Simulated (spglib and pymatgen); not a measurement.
Space group Fm-3m (No. 225); a = b = c = 8.7316 Å, α = β = γ = 90.00°

```
atom  site  symmetry       x       y       z
----  ----  --------  ------  ------  ------
K       8c      -43m  0.2500  0.2500  0.2500
Na      4b      m-3m  0.5000  0.5000  0.5000
In      4a      m-3m  0.0000  0.0000  0.0000
F      24e      4m.m  0.0000  0.0000  0.2405
```

Question: Compute the powder pattern for Cu Kα radiation (λ = 1.54184 Å).

Answer: Simulated powder pattern, Cu Kα, λ = 1.54184 Å (kinematic, ideal powder, no thermal factors, no anomalous dispersion; the 30 strongest lines at most, above 1 %, up to 2θ = 90°):

| 2θ (°) | I/Imax (%) | hkl |
|---|---|---|
| 17.59 | 65 | (111) |
| 20.34 | 35 | (200) |
| 28.92 | 100 | (220) |
| 34.05 | 31 | (311) |
| 35.62 | 3.7 | (222) |
| 41.36 | 62 | (400) |
| 45.27 | 11 | (331) |
| 46.51 | 16 | (420) |
| 51.26 | 38 | (422) |
| 54.62 | 13 | (511)+(333) |
| 59.93 | 35 | (440) |
| 62.98 | 12 | (531) |
| 63.98 | 7.0 | (442)+(600) |
| 67.89 | 16 | (620) |
| 70.76 | 3.7 | (533) |
| 75.42 | 11 | (444) |
| 78.18 | 6.7 | (551)+(711) |
| 79.09 | 2.9 | (640) |
| 82.71 | 19 | (642) |
| 85.40 | 6.4 | (731)+(553) |
| 89.87 | 5.0 | (800) |

Coordinates from mp-6686 of the Materials Project (computed, not measured). Analysis: spglib and pymatgen, 0.01 Å.
